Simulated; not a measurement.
## NaSrI3 (cubic perovskite) (Pm-3m): a band-gap study from PBE to G0W0 at the band limit

Wanted: the gap of NaSrI3 (cubic perovskite) (Pm-3m) by functionals, hybrids and G0W0, carried to the basis limit, with what remains uncertain.

Method: density functionals, hybrids, G0W0, plane waves, PAW.

### 1. Starting point

Symmetry: Pm-3m, No. 221, cubic system. The conventional cell has a = 6.358 Å, b = 6.358 Å, c = 6.358 Å, α = 90.00°, β = 90.00°, γ = 90.00°. Nearest to Na lie 12 I at 4.50 Å. Nearest to Sr lie 6 I at 3.18 Å. Nearest to I lie 2 Sr at 3.18 Å. It derives from NaCaI3. Farther neighbours and most contacts between anions are not listed.

The start is a generated structure, not a measured one. Spin-orbit coupling is left out unless a step names it. The default PAW set here is soft_2. Its files were made with PBE.

### 2. Relaxing the structure

A relaxation at this level of theory: leftover forces would pass straight into the levels.

This step: DFT, PBE-D3(BJ), plane waves, PAW.

Input file input.yaml:

```yaml
crystal:
  lattice:
    - [6.3583660075, 0.0, 0.0]
    - [0.0, 6.3583660075, 0.0]
    - [0.0, 0.0, 6.3583660075]
  atoms:
    - { symbol: Na, position: [0.0, 0.0, 0.0] }
    - { symbol: Sr, position: [0.5, 0.5, 0.5] }
    - { symbol: I, position: [0.5, 0.5, 0.0] }
    - { symbol: I, position: [0.5, 0.0, 0.5] }
    - { symbol: I, position: [0.0, 0.5, 0.5] }
kpoints:
  mp_grid: { grid: [4, 4, 4] }
hamiltonian:
  xc: pbe
  dispersion: d3bj
scf:
  occupations: { method: fermi_dirac, width: 0.02 }
relax:
  f_tol: 0.01
  max_steps: 100
  cell: {}
output:
  write_density: true
  write_potential: true
  elf: true
  volumetric_format: npy
```

Launch:

```
$ dft run input.yaml --threads 4 --pin off --max-ram 17510MiB --backend cpu --events-out ev --progress --plain --runs-dir out
```

Numbers of over 12 decimals in the logs are rounded to 6 here.

Output:

```text
Engine: dft, aarch64-unknown-linux-gnu
Pseudopotentials: kind: paw
Pseudopotential: Na, paw, valence charge 9, recommended cutoff 420 eV (normal), Na.paw
Pseudopotential: Sr, paw, valence charge 10, recommended cutoff 420 eV (normal), Sr.paw
Pseudopotential: I, paw, valence charge 17, recommended cutoff 420 eV (normal), I.paw
Functional definition: PBE
  parameter kappa = 0.804
  parameter beta = 0.066725
  exchange = pbe_x(kappa = kappa, mu = beta*pi^2/3)
  correlation = pbe_c(beta = beta)
Crystal: 5 atoms, lattice volume = 257.061 Å³
Basis set: ecut = 420 eV, 4945 PW (Γ), exchange–correlation on 90×90×90 points (8 copies of the dense FFT grid, shifted against one another)
Bands: 42, of which v1, the nominal top of the filled ones, is band 35 counted from 1 (34 counted from 0)
Symmetry: 48 space group operations
Space group: Pm-3m (ITA 221), of the structure as read, at distance tolerance 6.4e-5 Å
k-points: 10 of 64
Non-local potential: Na, projectors of the file, l = 0: 3, l = 1: 2, l = 2: 1
Non-local potential: Sr, projectors of the file, l = 0: 3, l = 1: 2, l = 2: 2
Non-local potential: I, projectors of the file, l = 0: 2, l = 1: 2, l = 2: 2, l = 3: 2
PAW form: soft (Blöchl's): semilocal exchange-correlation on the pseudo side does not see the compensation charge
PAW one-centre angular grid: Na, 110 points (default); XC on 64 Gauss nodes
PAW one-centre angular grid: Sr, 110 points (default); XC on 64 Gauss nodes
PAW one-centre angular grid: I, 590 points (default); XC on 64 Gauss nodes
Initial density: superposition of atomic densities (neutral atoms: chi_scale 0, normalization atom), corrected by the library's trained network
Initial wavefunctions: pseudopotential atomic-orbital guess
Functional: x = pbe(κ = 0.804, μ = 0.219515), c = pbe(β = 0.066725)
SCF iter   1: F=—  HF=-27577.051616 eV  |F-HF|=—  |Δ(HF+E_count)|=         —  Δρ=4.49e-4  dr2=8.28e-4  ethr=1.77e-3  ⟨swp⟩=11.5  Hψ=2167  notcnv=0  defer=1
preconditioner: auto → Resta (q_TF=auto, 2.197 Å⁻¹)  ε∞=2.8  [insulator: Δε(μ)=2.410 eV  Ē_g=8.523 eV  σ=0.020 eV  W_gap=1.00  n_scr=32 (ndim 8)  ℏωp=11.3 eV  f_vac=0.286  D(μ)=0.00/eV (n_scr^D=0)  ε∞_Penn≈2.8]
SCF iter   2: F=—  HF=-27577.053571 eV  |F-HF|=—  |Δ(HF+E_count)|=   1.96e-3  Δρ=2.64e-4  dr2=3.25e-4  ethr=1.18e-6  ⟨swp⟩=3.2  Hψ=1120  notcnv=0  defer=21
SCF iter   3: F=—  HF=-27577.054189 eV  |F-HF|=—  |Δ(HF+E_count)|=   6.18e-4  Δρ=1.13e-4  dr2=4.30e-5  ethr=4.64e-7  ⟨swp⟩=2.4  Hψ=779  notcnv=0  defer=21
SCF iter   4: F=—  HF=-27577.054274 eV  |F-HF|=—  |Δ(HF+E_count)|=   8.48e-5  Δρ=4.99e-5  dr2=1.34e-5  ethr=6.15e-8  ⟨swp⟩=2.0  Hψ=606  notcnv=0  defer=21
[...]
relax step   5: F+E_penalty+E_count = -27577.07512503 eV  Δ(F+E_penalty+E_count) = -5.455e-4 eV  max|allowed force component| = 1.664e-29 eV/Å  Δτ_max = 0.0000 Å  P = +0.000 GPa  Ω = 269.410 Å³  stress off target by 1.83e-4 GPa  SCF on the basis re-selected at this cell (its energy is not comparable with the rows above)  (10 SCF iters)
basis re-selected at this cell: Δ(F+E_penalty+E_count) = -5.455e-4 eV, ΔP = -0.002 GPa vs the last step (what re-selecting the basis moved, of the pressure what is left beyond the Pulay correction that the steps carried, after the strain that the cell walked since its last selection, with what the two solves' SCF thresholds leave and, on support functions, any second-order correction that the steps lacked; it is no m [...]
SCF converged after 10 iterations
Free energy (F): -27577.075125 eV
Harris-Foulkes:  -27577.075125 eV  (|F-HF|=6.18e-11)
Internal energy: -27577.075125 eV  (E = F + TS)
E sigma→0 (E₀):  -27577.075125 eV
Fermi energy:    2.841666 eV
--- Per-component energies (eV) ---
  E_band       = -1681.674459
  E_kinetic    = 930.006728
  E_local      = -9754.774403  (includes V_loc(G=0)·N_el)
  E_nonlocal   = 46.072590
  E_hartree    = 4514.155916
  E_xc         = -595.391762
  E_vxc        = -596.401163  (∫ρ·V_xc dr)
  E_paw        = -17409.157875  (= ΣΔE_a)
  E_vpaw       = -1334.889755  (= ΣTr[D̂ρ^β])
  E_aug_tail   = -0.000028  (compensation charges beyond the density's cutoff)
  E_ewald      = -5306.887163
  E_disp       = -1.099127  (pairwise vdW)
  E_smearing   = -0.000000  (= −TS)
  E_closure    = -0.000000  (closes the sum)
  Σ components = -27577.075125   (vs F -27577.075125, Δ=0.00e0)
--- Forces (eV/Å), atoms counted from 1 ---
  atom   1  Na    -0.00000000    -0.00000000     0.00000000
  atom   2  Sr     0.00000000     0.00000000     0.00000000
  atom   3  I     -0.00000000    -0.00000000     0.00000000
  atom   4  I     -0.00000000     0.00000000     0.00000000
  atom   5  I     -0.00000000     0.00000000    -0.00000000
  max |Σ_I F_I| component: 1.73e-29 eV/Å
--- Stress (GPa, compression-positive) ---
        0.000183      -0.000000      -0.000000
       -0.000000       0.000183      -0.000000
       -0.000000      -0.000000       0.000183
  P = ⅓ Tr σ = 0.0002 GPa (0.002 kbar)
--- Band table (eV; the first three rows and the last of 10) ---
  k-point 0: bands = [... 31 lower, 1.1416, 1.3466, 1.3466, 1.3466, 4.0125, 5.8485, 5.8485, 5.8485, ... 3 higher]
  k-point 1: bands = [... 31 lower, 1.0211, 1.0921, 1.2950, 1.2950, 4.4237, 5.8920, 6.3040, 6.3040, ... 3 higher]
  k-point 2: bands = [... 31 lower, 0.8324, 1.0444, 1.2806, 1.2806, 5.0072, 5.9385, 6.0416, 6.8531, ... 3 higher]
  k-point 9: bands = [... 31 lower, 0.3455, 1.6240, 1.6240, 1.6240, 4.4309, 7.3740, 7.3740, 7.3740, ... 3 higher]
--- Relaxed structure (4 steps of the walk, 4 accepted, 1 SCFs on fresh bases) ---
  F+E_penalty+E_count = -27577.07512503 eV   max|allowed force component| = 1.664e-29 eV/Å   (the final SCF, on the basis selected at the relaxed cell)
  cell:  # Å, volume = 269.4095 Å³
    - [6.458589, 0, 0]
    - [0, 6.458589, 0]
    - [0, 0, 6.458589]
  atoms:
    - { symbol: Na, position: [0, 0, 0] }
    - { symbol: Sr, position: [0.5, 0.5, 0.5] }
    - { symbol: I, position: [0.5, 0.5, 0] }
    - { symbol: I, position: [0.5, 0, 0.5] }
    - { symbol: I, position: [0, 0.5, 0.5] }
```

The job ended after 9.8 s (4 threads of Arm Neoverse V2, shared host; peak memory 0.63 GiB).

Relaxation path:

| step | energy less that of the first step (eV) | largest force component (eV/Å) | pressure (GPa) | volume (Å³) |
| --- | --- | --- | --- | --- |
| 1 | 0.0000 | 0.0000 | 0.50 | 257.06 |
| 2 | -0.0101 | 0.0000 | 0.37 | 260.82 |
| 3 | -0.0189 | 0.0000 | -0.14 | 272.23 |
| 4 | -0.0203 | 0.0000 | 0.00 | 269.41 |
| 5* | -0.0208 | 0.0000 | 0.00 | 269.41 |

Relaxation steps marked * repeat the geometry before them on a plane-wave basis chosen anew for their cell, so energy and pressure can jump there.

Forces are held to the 48 operations that the run works with; a distortion that breaks them can't arise in this run.

| conventional cell, symmetrised | before | after | change |
| --- | --- | --- | --- |
| a (Å) | 6.358 | 6.459 | +1.6 % |
| b (Å) | 6.358 | 6.459 | +1.6 % |
| c (Å) | 6.358 | 6.459 | +1.6 % |
| volume (Å³/atom) | 51.41 | 53.88 | +4.8 % |

### 3. PBE bands

The cheap functional maps the bands first; the places of the edges decide which points the dearer methods must see.

This step: DFT, PBE, plane waves, PAW.

Input file input.yaml:

```yaml
crystal:
  lattice:
    - [6.4585889899, 0.0, 0.0]
    - [0.0, 6.4585889899, 0.0]
    - [0.0, 0.0, 6.4585889899]
  atoms:
    - { symbol: Na, position: [0.0, 0.0, 0.0] }
    - { symbol: Sr, position: [0.5, 0.5, 0.5] }
    - { symbol: I, position: [0.5, 0.5, 0.0] }
    - { symbol: I, position: [0.5, 0.0, 0.5] }
    - { symbol: I, position: [0.0, 0.5, 0.5] }
kpoints:
  mp_grid: { grid: [4, 4, 4] }
  band_path:
    path:
      - [[0.0, 0.0, 0.0], [0.0, 0.5, 0.0], [0.5, 0.5, 0.0], [0.0, 0.0, 0.0], [0.5, 0.5, 0.5], [0.0, 0.5, 0.0]]
      - [[0.5, 0.5, 0.5], [0.5, 0.5, 0.0]]
    npoints: 10
hamiltonian:
  xc: pbe
scf:
  occupations: { method: fermi_dirac, width: 0.02 }
  n_extra_bands: 5
output:
  eigenvalues: true
  forces: true
  stress: true
  write_density: true
  write_potential: true
  elf: true
  volumetric_format: npy
```

Output:

```text
[...]
Crystal: 5 atoms, lattice volume = 269.410 Å³
Basis set: ecut = 420 eV, 5257 PW (Γ), exchange–correlation on 90×90×90 points (8 copies of the dense FFT grid, shifted against one another)
Bands: 40, of which v1, the nominal top of the filled ones, is band 35 counted from 1 (34 counted from 0)
Symmetry: 48 space group operations
[...]
k-points: 10 of 64
[...]
SCF iter   1: F=—  HF=-27575.973551 eV  |F-HF|=—  |Δ(HF+E_count)|=         —  Δρ=4.34e-4  dr2=9.51e-4  ethr=1.77e-3  ⟨swp⟩=12.4  Hψ=2056  notcnv=0
[...]
SCF iter   7: F=-27575.975998 eV  HF=-27575.975998 eV  |F-HF|=4.22e-10  |Δ(HF+E_count)|=   3.07e-8  Δρ=8.99e-7  dr2=7.21e-9  ethr=1.43e-10  ⟨swp⟩=16.8  Hψ=3156  notcnv=0
SCF 1 converged in 7 iterations: F = -27575.975998 eV  dr2 = 7.21e-9
[...]
NSCF: frozen V_eff on 62 k-points
SCF converged after 7 iterations
Free energy (F): -27575.975998 eV
[...]
Internal energy: -27575.975998 eV  (E = F + TS)
E sigma→0 (E₀):  -27575.975998 eV
Fermi energy:    2.841675 eV
[...]
--- Stress (GPa, compression-positive) ---
       -0.226153       0.000000       0.000000
        0.000000      -0.226153       0.000000
        0.000000       0.000000      -0.226153
  P = ⅓ Tr σ = -0.2262 GPa (-2.262 kbar)
--- Band table (eV; the first three rows and the last of 10) ---
  k-point 0: bands = [... 31 lower, 1.1416, 1.3466, 1.3466, 1.3466, 4.0125, 5.8485, 5.8485, 5.8485, ... 1 higher]
  k-point 1: bands = [... 31 lower, 1.0211, 1.0921, 1.2950, 1.2950, 4.4238, 5.8920, 6.3040, 6.3040, ... 1 higher]
  k-point 2: bands = [... 31 lower, 0.8325, 1.0445, 1.2806, 1.2806, 5.0072, 5.9386, 6.0416, 6.8532, ... 1 higher]
  k-point 9: bands = [... 31 lower, 0.3456, 1.6240, 1.6240, 1.6240, 4.4309, 7.3740, 7.3740, 7.3740, ... 1 higher]
```

It took 6.2 s on 4 threads; peak memory 0.72 GiB.

The column dr2 measures how far the density is from self-consistency, as an energy; F and HF (Harris–Foulkes) agree once it is small.

Numbers from this step:

| Item | Value |
| --- | --- |
| pressure | -0.2262 GPa |
| filled bands | 35 |
| gap | 2.388 eV |
| valence top at | R |
| conduction bottom at | Γ |
| least direct gap | 2.666 eV |

The gap is indirect, with the least direct gap 0.28 eV higher.

The electronic bands at the labelled points (eV, zero at the top of the highest nominally filled band):

| point | band 32 | band 33 | band 34 | band 35 | band 36 | band 37 | band 38 | band 39 |
| --- | --- | --- | --- | --- | --- | --- | --- | --- |
| Γ | -0.48 | -0.28 | -0.28 | -0.28 | 2.39 | 4.22 | 4.22 | 4.22 |
| halfway | -0.60 | -0.53 | -0.33 | -0.33 | 2.80 | 4.27 | 4.68 | 4.68 |
| X | -0.79 | -0.58 | -0.34 | -0.34 | 3.38 | 4.31 | 4.42 | 5.23 |
| halfway | -0.78 | -0.59 | -0.52 | -0.22 | 3.41 | 4.78 | 4.85 | 5.27 |
| M | -0.77 | -0.77 | -0.77 | -0.01 | 3.43 | 5.39 | 5.40 | 5.40 |
| halfway | -0.64 | -0.56 | -0.46 | -0.29 | 3.07 | 4.68 | 4.78 | 4.86 |
| Γ | -0.48 | -0.28 | -0.28 | -0.28 | 2.39 | 4.22 | 4.22 | 4.22 |
| halfway | -0.99 | -0.31 | -0.31 | -0.26 | 3.16 | 4.55 | 5.07 | 5.07 |
| R | -1.28 | 0.00 | 0.00 | 0.00 | 2.81 | 5.75 | 5.75 | 5.75 |
| halfway | -1.00 | -0.29 | -0.29 | -0.17 | 3.23 | 4.79 | 5.07 | 5.53 |
| X | -0.79 | -0.58 | -0.34 | -0.34 | 3.38 | 4.31 | 4.42 | 5.23 |
| jump to R | -1.28 | 0.00 | 0.00 | 0.00 | 2.81 | 5.75 | 5.75 | 5.75 |
| halfway | -1.19 | -0.23 | -0.23 | 0.00 | 3.07 | 5.29 | 5.29 | 5.81 |
| M | -0.77 | -0.77 | -0.77 | -0.01 | 3.43 | 5.39 | 5.40 | 5.40 |

Valence density in the ac plane at fractional y = 0.500, with atoms of Sr and I within 0.2 Å of it. It is the smooth field of the valence electrons, not physical close to the nuclei.

Ten steps, logarithmic in the rise over the least value, from '0' (0 e/Å³) to '9' (16 e/Å³), each cell a mean:
```
000001368974210000
000001246653210000
000000123332100000
000000112211000000
110000011110000011
221100011210000122
443110134442001234
864211245654111357
984211355564212369
974211356554112368
653210245543111246
332100023321001123
111000001110000011
000000011111000000
000000122221100000
000001234443100000
000001357864210000
000001369984210000
```
Columns run along a (6.5 Å), rows up along c (6.5 Å). Atoms in or near the plane, at fractional coordinates: Sr at (0.50, 0.50), I at (0.50, 0.00), I at (0.00, 0.50).

ELF in the ac plane at fractional y = 0.500, with atoms of Sr and I within 0.2 Å of it. It is the smooth field of the valence electrons, not physical close to the nuclei.

Ten even steps from '_' (0.00) to '@' (0.84), each cell a mean:
```
______--##@@%%**--::==##%%%%++..____
______..++%%%%##**++**%%@@##--______
::..____::**%%%%%%%%%%%%%%==..____..
**==::____::**##%%%%####==..__..--++
%%%%**--____..::::::::::..__..==##%%
%%@@%%**::____..----::____..==%%@@%%
####%%%%==__::##@@@@@@++__::##%%%%##
--++##%%++..**@@%%##@@@@::::##%%**==
----##%%++..##@@==..##@@--::%%%%++::
::==##%%++..##@@**==%%@@--::%%%%**--
++**%%%%++__==@@@@@@@@##..::##%%##**
%%%%%%%%==____==####**::__..**%%%%%%
@@@@##==..______......______::**%%@@
##**==..__..==++++++++==::____::++##
--::____..==%%%%%%%%%%%%**--____..--
________==##%%%%######%%%%**::______
______::**@@%%**==--++##@@%%==..____
______--##@@%%++::----##%%%%**::____
```
Columns run along a (6.5 Å), rows up along c (6.5 Å). Atoms in or near the plane, at fractional coordinates: Sr at (0.50, 0.50), I at (0.50, 0.00), I at (0.00, 0.50).

### 4. PBE+SOC

Spin-orbit coupling can split or shift the edges; a non-collinear run measures by how much.

This step: DFT, PBE with spin-orbit coupling, plane waves, PAW.

input.yaml, the sections that differ from step 3:

```yaml
kpoints:
  mp_grid: { grid: [4, 4, 4] }
  band_path:
    path: [[0.0, 0.0, 0.0], [0.0, 0.5, 0.0], [0.5, 0.5, 0.0], [0.5, 0.5, 0.5]]
    npoints: 1
scf:
  occupations: { method: fixed }
  n_extra_bands: 10
magnetization:
  noncollinear: true
  spin_orbit: true
# crystal, hamiltonian, output: as in step 3
```

Output:

```text
[...]
non-collinear run that drives no moment, with spin-orbit: no starting moment large enough to seed its density (crystal.atoms[].spin), no starting occupations that ask for one, no magnetisation constraint and no magnetic field, so the semilocal B_xc is pinned to zero
Crystal: 5 atoms, lattice volume = 269.410 Å³
[...]
k-point 0: bands = [... 66 lower, 1.6658, 1.6658, 1.6658, 1.6658, 4.0095, 4.0095, 5.8390, 5.8390, ... 6 higher]
  k-point 1: bands = [... 66 lower, 1.3416, 1.3416, 1.6111, 1.6111, 4.4241, 4.4241, 5.8890, 5.8890, ... 6 higher]
  k-point 2: bands = [... 66 lower, 1.2014, 1.2014, 1.5899, 1.5899, 5.0095, 5.0095, 5.9357, 5.9357, ... 6 higher]
  k-point 9: bands = [... 66 lower, 1.8302, 1.8302, 1.8302, 1.8302, 4.4275, 4.4275, 7.3288, 7.3288, ... 6 higher]
[key lines of the parts left out:]
SCF converged after 9 iterations
Magnetization: |M| = 0.0000 μB,  M = (+0.0000, +0.0000, +0.0000) μB
Free energy (F): -27585.716953 eV
Fermi energy:    1.830155 eV
P = ⅓ Tr σ = -0.2178 GPa (-2.178 kbar)
```

Run time: 27 s. Hardware: 4 threads; peak memory 1.5 GiB; 1.8 min of CPU time.

This step gave:

| Item | Value |
| --- | --- |
| pressure | -0.2178 GPa |
| gap | 2.179 eV |
| valence top at | R |
| conduction bottom at | Γ |
| least direct gap | 2.344 eV |

The gap stands −0.21 eV against PBE.

### 5. HSE06

The screened hybrid is the usual rung above semilocal functionals: a quarter of exact exchange, cut off beyond a few ångström.

This step: DFT, HSE06, plane waves, PAW.

input.yaml, as its differences from that of step 4:

```diff
@@ -12,3 +12,3 @@
 kpoints:
-  mp_grid: { grid: [4, 4, 4] }
+  mp_grid: { grid: [2, 2, 2] }
   band_path:
@@ -17,16 +17,7 @@
 hamiltonian:
-  xc: pbe
+  xc: hse06
 scf:
   occupations: { method: fixed }
-  n_extra_bands: 10
-magnetization:
-  noncollinear: true
-  spin_orbit: true
+  n_extra_bands: 5
 output:
   eigenvalues: true
-  forces: true
-  stress: true
-  write_density: true
-  write_potential: true
-  elf: true
-  volumetric_format: npy
```

Output:

```text
[...]
davidson cushion auto → on  (no smearing: the cushion is to keep the highest requested band from converging to the state above it; pin scf.eigensolver.cushion to override)
Crystal: 5 atoms, lattice volume = 269.410 Å³
Basis set: ecut = 420 eV, 5257 PW (Γ)
Bands: 40, of which v1, the nominal top of the filled ones, is band 35 counted from 1 (34 counted from 0)
Symmetry: 48 space group operations
[...]
k-points: 4 of 8
[...]
E sigma→0 (E₀):  -27593.168453 eV
Fermi energy:    0.966883 eV
[...]
--- Band table (eV) ---
  k-point 0: bands = [... 31 lower, 0.4411, 0.6675, 0.6675, 0.6675, 4.3031, 6.1946, 6.1946, 6.1946, ... 1 higher]
  k-point 1: bands = [... 31 lower, 0.1266, 0.3441, 0.5932, 0.5932, 5.3519, 6.3030, 6.3114, 7.2523, ... 1 higher]
  k-point 2: bands = [... 31 lower, 0.1434, 0.1439, 0.1439, 0.9609, 5.4230, 7.2718, 7.3065, 7.3065, ... 1 higher]
  k-point 3: bands = [... 31 lower, -0.3774, 0.9669, 0.9669, 0.9669, 4.7431, 7.6702, 7.6702, 7.6702, ... 1 higher]
[key lines of the parts left out:]
Free energy (F): -27593.168453 eV
```

The job ended after 29 s (4 threads; peak memory 1.8 GiB; 1.7 min of CPU time).

Numbers from this step:

```yaml
gap: 3.336 eV
valence_top_at: R
conduction_bottom_at: Γ
least_direct_gap: 3.636 eV
```

The gap stands +0.95 eV against PBE.

### 6. G0W0, 2×2×2 mesh, 132 empty bands, screening to 36 eV

G0W0 replaces the xc potential by the self-energy, built once from these orbitals. Only a window of levels is corrected, while the sums run over the empty bands that the input names.

This step: G0W0 on PBE, plane waves, PAW.

input.yaml, as its differences from that of step 5:

```diff
@@ -13,11 +13,11 @@
   mp_grid: { grid: [2, 2, 2] }
-  band_path:
-    path: [[0.0, 0.0, 0.0], [0.0, 0.5, 0.0], [0.5, 0.5, 0.0], [0.5, 0.5, 0.5]]
-    npoints: 1
 hamiltonian:
-  xc: hse06
+  xc: pbe
 scf:
   occupations: { method: fixed }
-  n_extra_bands: 5
-output:
-  eigenvalues: true
+gw:
+  n_empty_bands: 132
+  ecut_chi: 36
+  qp_bands: [v2, c2]
+  qp_kpoints: band_edges
+  screening: { model: contour_deformation }
```

Output:

```text
[...]
Crystal: 5 atoms, lattice volume = 269.410 Å³
Basis set: ecut = 420 eV, 5257 PW (Γ)
Bands: 42, of which v1, the nominal top of the filled ones, is band 35 counted from 1 (34 counted from 0)
Symmetry: 48 space group operations
[...]
k-points: 4 of 8
[...]
1    37      5.9205    -5.0588    -3.3795    -9.5181  0.8041     7.0244     7.0004  root
[...]
3    34      1.6364   -17.3320     2.2487   -14.2565  0.7797     0.7941     0.8096  root
     3    35      1.6364   -17.3320     2.2487   -14.2565  0.7797     0.7941     0.8096  root
     3    36      4.4362    -1.9414    -2.5247    -5.1547  0.8302     5.1346     5.1248  root
     3    37      7.3737    -3.9110    -3.0224    -7.6234  0.8115     8.0737     8.0636  root
[key lines of the parts left out:]
SCF converged after 6 iterations
Free energy (F): -27575.889105 eV
Fermi energy:    1.636414 eV
```

Wall time 8.2 s (4 threads); peak memory 0.85 GiB; 31 s of CPU time.

This step gave:

```
bands summed                                 : 167
RPA ε∞ on this mesh (eigenvalues)            : 3.044, 3.044, 3.044
plane waves in the screening matrix          : 123
G0W0 gap on the mesh                         : 3.814 eV
k of the valence top                         : -0.5, -0.5, -0.5
k of the conduction bottom                   : 0, 0, 0
starting gap on the mesh                     : 2.382 eV
least direct G0W0 gap on the computed points : 4.121 eV
```

The gap on the mesh goes from 2.38 eV to 3.81 eV, a correction of +1.43 eV. Between the two edge states, bare exchange in place of the xc potential would open the gap by 6.20 eV, and correlation takes back 4.77 eV.

[end of part 1 of 2]

[Paths, hosts, dates, memory and timing lines, banners, echoed tables and standing remarks are left out of the program output.]

[Logs are printed without paths, hosts, clocks, repeated set-up lines and the standing remarks that a program may print on its own settings, such as how far it seeks lower states.]

[Runs of the session that timed out or met a known fault of the program may be left out.]

[Cells called generated may have been cut or substituted from an entry of the Crystallography Open Database or the Materials Project.]

[Hosts, paths, dates, database ids (printed as entryN), source tags and the programs' standing remarks are cut or masked in the printed files.]
